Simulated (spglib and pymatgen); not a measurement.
```
CELL_PARAMETERS angstrom
      0.00000     5.54463     5.54463
      5.54463     0.00000     5.54463
      5.54463     5.54463     0.00000
ATOMIC_POSITIONS crystal
  Ti 0.29802 0.70198 0.29802
  Ti 0.70198 0.29802 0.70198
  Ti 0.29802 0.70198 0.70198
  Ti 0.70198 0.29802 0.29802
  Ti 0.29802 0.29802 0.70198
  Ti 0.70198 0.70198 0.29802
  Si 0.00000 0.00000 0.00000
  Si 0.50000 0.00000 0.50000
  Si 0.00000 0.50000 0.50000
  Si 0.00000 0.50000 0.00000
  Si 0.50000 0.00000 0.00000
  Si 0.50000 0.50000 0.00000
  Si 0.00000 0.00000 0.50000
  Ni 0.00146 0.66618 0.66618
  Ni 0.99854 0.33382 0.33382
  Ni 0.33382 0.33382 0.99854
  Ni 0.66618 0.66618 0.00146
  Ni 0.66618 0.00146 0.66618
  Ni 0.33382 0.99854 0.33382
  Ni 0.33382 0.33382 0.33382
  Ni 0.66618 0.66618 0.66618
  Ni 0.64642 0.11786 0.11786
  Ni 0.35358 0.88214 0.88214
  Ni 0.88214 0.88214 0.35358
  Ni 0.11786 0.11786 0.64642
  Ni 0.11786 0.64642 0.11786
  Ni 0.88214 0.35358 0.88214
  Ni 0.88214 0.88214 0.88214
  Ni 0.11786 0.11786 0.11786
```

Task: Convert this structure to an XYZ file.

Result: 
```xyz
29
Lattice="0.0000 5.5446 5.5446 5.5446 0.0000 5.5446 5.5446 5.5446 0.0000" Properties=species:S:1:pos:R:3 pbc="T T T"
Ti     5.5446     3.3048     5.5446
Ti     5.5446     7.7844     5.5446
Ti     7.7844     5.5446     5.5446
Ti     3.3048     5.5446     5.5446
Ti     5.5446     5.5446     3.3048
Ti     5.5446     5.5446     7.7844
Si     0.0000     0.0000     0.0000
Si     2.7723     5.5446     2.7723
Si     5.5446     2.7723     2.7723
Si     2.7723     0.0000     2.7723
Si     0.0000     2.7723     2.7723
Si     2.7723     2.7723     5.5446
Si     2.7723     2.7723     0.0000
Ni     7.3874     3.7018     3.7018
Ni     3.7018     7.3874     7.3874
Ni     7.3874     7.3874     3.7018
Ni     3.7018     3.7018     7.3874
Ni     3.7018     7.3874     3.7018
Ni     7.3874     3.7018     7.3874
Ni     3.7018     3.7018     3.7018
Ni     7.3874     7.3874     7.3874
Ni     1.3070     4.2376     4.2376
Ni     9.7823     6.8516     6.8516
Ni     6.8516     6.8516     9.7823
Ni     4.2376     4.2376     1.3070
Ni     4.2376     1.3070     4.2376
Ni     6.8516     9.7823     6.8516
Ni     9.7823     9.7823     9.7823
Ni     1.3070     1.3070     1.3070
```

The structure is the DFT-relaxed one (GGA, GGA+U or r2SCAN) of Materials Project entry mp-3337. By spglib and pymatgen, symprec 0.01 Å.
